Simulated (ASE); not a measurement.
Total g(r) from a molecular-dynamics run. Calculation: the machine-learned potential CHGNet 0.3.0 (ASE).

```
r (Å) | g(r)
     1.02 |  0.00
     1.14 |  0.00
     1.26 |  0.00
     1.38 |  0.00
     1.50 |  0.00
     1.62 |  0.00
     1.74 |  0.00
     1.86 |  0.00
     1.98 |  0.00
     2.10 |  0.00
     2.22 |  0.00
     2.34 |  0.00
     2.46 | # 0.11
     2.58 | ############ 1.51
     2.70 | ############################## 3.93
     2.82 | ########################### 3.54
     2.94 | ########### 1.46
     3.06 | ### 0.42
     3.18 | # 0.07
     3.30 |  0.01
     3.42 |  0.03
     3.54 | ## 0.21
     3.66 | ####### 0.87
     3.78 | ################## 2.31
     3.90 | ########################## 3.43
     4.02 | ##################### 2.70
     4.14 | ######## 1.10
     4.26 | ## 0.31
     4.38 | # 0.12
     4.50 | ## 0.31
     4.62 | ###### 0.83
     4.74 | ########## 1.30
     4.86 | ########## 1.30
     4.98 | ###### 0.77
     5.10 | ## 0.27
     5.22 | # 0.12
     5.34 | ### 0.36
     5.46 | ###### 0.77
```

Problem. Which system gave this curve?
A) MgSe (rock salt), crystal, 310 K
B) Al3Sc (Cu3Au type, fully ordered), crystal, 308 K
C) SiC (zinc blende; 3C polytype), crystal, 2191 K
D) SrTiO3 (cubic perovskite), crystal, 292 K

Solution. A, MgSe (rock salt), crystal, 310 K
